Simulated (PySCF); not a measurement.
Gas-phase reaction: 2 SiCl3F + 3 SiF2 = 3 SiCl2 + 2 SiF4

Method: PySCF energies plus ideal-gas RRHO corrections (1 bar). † marks an energy on the PBE0/def2-TZVP geometry and frequencies. All species are closed-shell singlets. B3LYP is the form with VWN-RPA correlation. The harmonic model lacks anharmonicity and excited electronic states, which grow with temperature; levels with a mode under 35 cm⁻¹ are left out.

ΔH° and ΔS° at 298 K: B3LYP/def2-TZVP† -44 kJ, -21 J/K; HF/def2-TZVP† -70 kJ, -21 J/K; PBE/def2-TZVP† -34 kJ, -21 J/K; PBE0/def2-SVP† -28 kJ, -21 J/K.

With the heat capacities included, give log10 K (1 bar) at 1000, 1200, 1400, 1600, 2500 K from B3LYP/def2-TZVP†, HF/def2-TZVP†, PBE/def2-TZVP†, PBE0/def2-SVP†.


```csv
T (K),B3LYP/def2-TZVP†,HF/def2-TZVP†,PBE/def2-TZVP†,PBE0/def2-SVP†
1000,1.1,2.5,0.6,0.3
1200,0.7,1.8,0.3,0.0
1400,0.4,1.4,0.0,-0.2
1600,0.2,1.0,-0.1,-0.3
2500,-0.3,0.2,-0.6,-0.7
```
